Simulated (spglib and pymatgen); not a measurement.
## Na$_{2}$(TaSe$_{2}$)$_{3}$: one structure

```
Na2(TaSe2)3
1.0
    3.03485     1.75217    15.21377
   -3.03485     1.75217    15.21377
    0.00000    -3.50434    15.21377
Na Ta Se
4 6 12
Cartesian
  0.00000   0.00000  19.02043
  0.00000   0.00000  26.62089
  0.00000   0.00000   3.80708
  0.00000   0.00000  41.83424
  0.00000   0.00000  38.03474
  0.00000   0.00000   7.60658
  0.00000   0.00000  22.82066
 -1.01191   1.75166  30.42755
 -1.01103   1.75217  15.21377
  2.02294   0.00051  30.42755
 -2.02874  -0.00974  21.17514
  1.02281  -1.75207  21.17514
  1.00593   1.76181  21.17514
  1.00593  -1.76181  24.46618
 -2.02874   0.00974  24.46618
  1.02281   1.75207  24.46618
 -2.02628  -0.00580  16.85884
  1.01816  -1.75191  16.85884
  1.00812   1.75771  16.85884
  1.00812  -1.75771  28.78248
 -2.02628   0.00580  28.78248
  1.01816   1.75191  28.78248
```

**Question.** Compute the reciprocal basis b1, b2, b3 (a_i·b_j = 2π δ_ij).

**Answer.** rows in 1/Å:
```
 1.0352   0.5977   0.1377
-1.0352   0.5977   0.1377
 0.0000  -1.1953   0.1377
```

Zone volume 0.5110 Å⁻³.

**Question.** How many irreducible k-points remain of a Γ-centred 7×7×7 mesh, with time reversal?

**Answer.** 44 of 343.

Coordinates from mp-1221424 of the Materials Project (computed, not measured). Worked out with spglib and pymatgen to 0.01 Å.
